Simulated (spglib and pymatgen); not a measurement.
Simulated powder pattern, Co Kα, λ = 1.79026 Å (kinematic, ideal powder, no thermal factors, no anomalous dispersion; the 14 strongest lines at most, above 1 %, up to 2θ = 90°):

```
2θ (°)  I/Imax (%)
------  ----------
26.96          4.8
38.49          4.2
47.62          100
55.57           48
62.83          2.4
69.63          1.8
82.49           33
88.74          1.4
```

Problem. Which structure gives this pattern?
(A) IrO2, Pa-3 (No. 205), a = b = c = 4.9034 Å, α = β = γ = 90.00°
(B) Ge4Rh, P3₁21 (No. 152), a = b = 6.2159 Å, c = 7.8250 Å, α = β = 90.00°, γ = 120.00°
(C) La2Rh7, R-3m, hexagonal axes (No. 166), a = b = 5.3384 Å, c = 39.9513 Å, α = β = 90.00°, γ = 120.00°
(D) Ir3Rh, Pm-3m (No. 221), a = b = c = 3.8403 Å, α = β = γ = 90.00°

Solution. D, Ir3Rh, Pm-3m (No. 221), a = b = c = 3.8403 Å, α = β = γ = 90.00°

Other candidates: La2Rh7, DFT-relaxed, Materials Project mp-1190346; IrO2, DFT-relaxed, Materials Project mp-1095353; Ge4Rh, DFT-relaxed, Materials Project mp-1104286.

Structure: Materials Project mp-1184771, relaxed with DFT. (spglib and pymatgen; tolerance 0.01 Å.)
